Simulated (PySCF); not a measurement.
Gas-phase reaction: 3 TiCl₄.H₂O + 2 HO₂ ⇌ 3 TiCl₂(OH)₂ + 3 Cl₂ + H₂O

Computed with PySCF and rigid-rotor harmonic-oscillator thermochemistry at 1 bar. † marks an energy on the PBE0/def2-TZVP geometry and frequencies; other levels use their own. MP2 and CCSD(T) freeze the core. Open shells (unrestricted): HO₂ (multiplicity 2); the rest are closed-shell singlets. B3LYP is the form with VWN-RPA correlation. Adducts (TiCl₄.H₂O) have no counterpoise correction, and HF, PBE, BLYP, B3LYP and PBE0 lack dispersion. TiCl₄.H₂O, TiCl₂(OH)₂: computed as isolated molecules; such fragments, hydroxides, amides, oligomers or adducts are transient or little studied in the gas. MP2 isn't extrapolated to the basis-set limit; its ΔH°(298 K) is -173.1 kJ in def2-SVP and -261.8 kJ in def2-TZVPP. CCSD(T) isn't extrapolated to the basis-set limit. The harmonic model lacks anharmonicity and excited electronic states, which grow with temperature; levels with a mode under 35 cm⁻¹ are left out. Soft modes under 120 cm⁻¹ make the harmonic entropy rough for TiCl₄.H₂O, TiCl₂(OH)₂. Warning, large T1 diagnostic: TiCl₂(OH)₂, TiCl₄.H₂O (CCSD(T)/def2-SVP†).

```tsv
level	ΔE electronic, kJ	ΔH°(298 K), kJ	ΔS°(298 K), J/K	ΔG°(2500 K), kJ
B3LYP/def2-TZVP†	-258	-283	266	-934
CCSD(T)/def2-SVP†	-120	-145	266	-796
HF/def2-TZVP†	-197	-222	266	-873
MP2/def2-TZVPP†	-237	-262	266	-913
PBE/def2-SVP	-106	-128	275	-802
PBE0/def2-TZVP	-210	-236	266	-887
ωB97M-V/def2-TZVP†	-229	-254	266	-905
ωB97X-V/def2-TZVP†	-225	-251	266	-902
```
ΔH° is lowest at B3LYP/def2-TZVP† and highest at PBE/def2-SVP. No reference value is set beside these.
